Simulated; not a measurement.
## Identify the compound from its spectrum

Method: r2SCAN, independent particles, without spin-orbit coupling, line width 0.1 eV (Gaussian); metals get a typed carrier damping. The response is along the first axis of the cell.

| E (eV) | Im ε |
| --- | --- |
| 0.50 | 25.31 |
| 0.75 | 27.25 |
| 1.00 | 16.53 |
| 1.25 | 14.80 |
| 1.50 | 15.80 |
| 1.75 | 15.05 |
| 2.00 | 17.24 |
| 2.25 | 30.30 |
| 2.50 | 27.93 |
| 2.75 | 22.19 |
| 3.00 | 21.69 |
| 3.25 | 26.60 |
| 3.50 | 21.91 |
| 3.75 | 17.08 |
| 4.00 | 16.96 |
| 4.25 | 17.52 |
| 4.50 | 17.60 |
| 4.75 | 22.52 |
| 5.00 | 17.39 |
| 5.25 | 14.57 |
| 5.50 | 12.15 |
| 5.75 | 9.00 |
| 6.00 | 6.93 |
| 6.25 | 5.67 |
| 6.50 | 4.59 |
| 6.75 | 3.70 |
| 7.00 | 3.06 |
| 7.25 | 2.68 |
| 7.50 | 2.06 |
| 7.75 | 1.67 |
| 8.00 | 1.48 |
| 8.25 | 1.27 |
| 8.50 | 1.14 |
| 8.75 | 1.04 |
| 9.00 | 0.91 |
| 9.25 | 0.81 |
| 9.50 | 0.74 |
| 9.75 | 0.70 |
| 10.00 | 0.61 |

Problem. All candidates were run at this level. Which one is shown?
A. BaTiO3 (Pm-3m)
B. TiAl3 (I4/mmm)
C. TiCo (Pm-3m)
D. Sr2AlPd2 (Fdd2)

Solution. B. TiAl3 (I4/mmm): a metal, with a Drude term, main peak of the conductivity above 1 eV at 4.76 eV. The others: Sr2AlPd2 (Fdd2), a metal, with a Drude term, main peak of the conductivity above 1 eV at 4.80 eV; BaTiO3 (Pm-3m), least direct gap 2.27 eV, ε∞ = 6.06 along the first axis, strongest peak along the first axis at 4.58 eV; TiCo (Pm-3m), a metal, with a Drude term, main peak of the conductivity above 1 eV at 4.17 eV.

Measured cost of this study's runs, whether or not they are used above, on shared hosts:

| run | level | formula | atoms | k-mesh | cutoff | dense mesh | hardware | wall time |
| --- | --- | --- | --- | --- | --- | --- | --- | --- |
| SCF and bands | PBE | TiAl3 | 4 | 8×8×8 | 420 eV | – | 4 threads of Intel Xeon Platinum 8488C (Sapphire Rapids) | 2.6 s |
| SCF and optical response | r2SCAN | TiAl3 | 4 | 11×11×11 | 500 eV | 12×12×12 | 4 threads of Intel Xeon Platinum 8488C (Sapphire Rapids) | 44 s |
| SCF and bands | PBE | Sr2AlPd2 | 10 | 5×5×5 | 420 eV | – | 4 threads of Arm Neoverse V1 | 39 s |
| SCF and optical response | r2SCAN | Sr2AlPd2 | 10 | 5×5×5 | 500 eV | 4×4×4 | 4 threads of Arm Neoverse V1 | 17 min |
| SCF and bands | PBE | BaTiO3 | 5 | 6×6×6 | 420 eV | – | 4 threads of Intel Xeon Platinum 8259CL at 2.50GHz (Skylake/Cascade Lake) | 7.3 s |
| SCF and optical response | r2SCAN | BaTiO3 | 5 | 6×6×6 | 500 eV | 6×6×6 | 4 threads of Intel Xeon Platinum 8259CL at 2.50GHz (Skylake/Cascade Lake) | 19 s |
| SCF and bands | PBE | TiCo | 2 | 8×8×8 | 420 eV | – | 4 threads of Arm Neoverse V2 | 0.63 s |
| SCF and optical response | r2SCAN | TiCo | 2 | 10×10×10 | 500 eV | 12×12×12 | 4 threads of Arm Neoverse V2 | 15 s |
